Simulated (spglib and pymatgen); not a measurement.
Ba4GaSn3 in Pmm2

Space group Pmm2 (No. 25); a = 4.7232 Å, b = 5.2909 Å, c = 12.7387 Å, α = β = γ = 90.00°

```json
[
 {"atom": "Ba", "site": "1a", "symmetry": "mm2", "x": "0.0000", "y": "0.0000", "z": "0.3623"},
 {"atom": "Ba", "site": "1b", "symmetry": "mm2", "x": "0.0000", "y": "0.5000", "z": "0.8632"},
 {"atom": "Ba", "site": "1d", "symmetry": "mm2", "x": "0.5000", "y": "0.5000", "z": "0.1359"},
 {"atom": "Ba", "site": "1c", "symmetry": "mm2", "x": "0.5000", "y": "0.0000", "z": "0.6371"},
 {"atom": "Ga", "site": "1a", "symmetry": "mm2", "x": "0.0000", "y": "0.0000", "z": "0.0691"},
 {"atom": "Sn", "site": "1b", "symmetry": "mm2", "x": "0.0000", "y": "0.5000", "z": "0.5719"},
 {"atom": "Sn", "site": "1d", "symmetry": "mm2", "x": "0.5000", "y": "0.5000", "z": "0.4278"},
 {"atom": "Sn", "site": "1c", "symmetry": "mm2", "x": "0.5000", "y": "0.0000", "z": "0.9326"}
]
```

**Question.** Decompose the zone-centre vibrations into irreducible representations and say which are IR or Raman active.

**Answer.** Point group mm2, 8 atoms in the primitive cell, 24 modes. Γ = 8A1 + 8B1 + 8B2. Acoustic: A1 + B1 + B2. IR active: 7A1 + 7B1 + 7B2. Raman active: 7A1 + 7B1 + 7B2. Silent: none. (Labels as in phonopy's character tables, standard setting.)

**Question.** State what symmetry allows for the dielectric, piezoelectric and elastic tensors.

**Answer.** 
* **Point group**: mm2
* **Centre of inversion**: no
* **Chiral (Sohncke) group**: no
* **Spontaneous polarisation**: allowed, components z
* **Dielectric tensor**: 3 independent; non-zero ε11, ε22, ε33
* **Piezoelectric tensor**: 5 independent; non-zero d15, d24, d31, d32, d33
* **Elastic tensor**: 9 independent; non-zero C11, C12, C13, C22, C23, C33, C44, C55, C66

(Cartesian frame: a along x, b in the xy plane; Voigt indices.)

The structure is the DFT-relaxed one (GGA, GGA+U or r2SCAN) of Materials Project entry mp-1228036. Worked out with spglib and pymatgen to 0.01 Å.
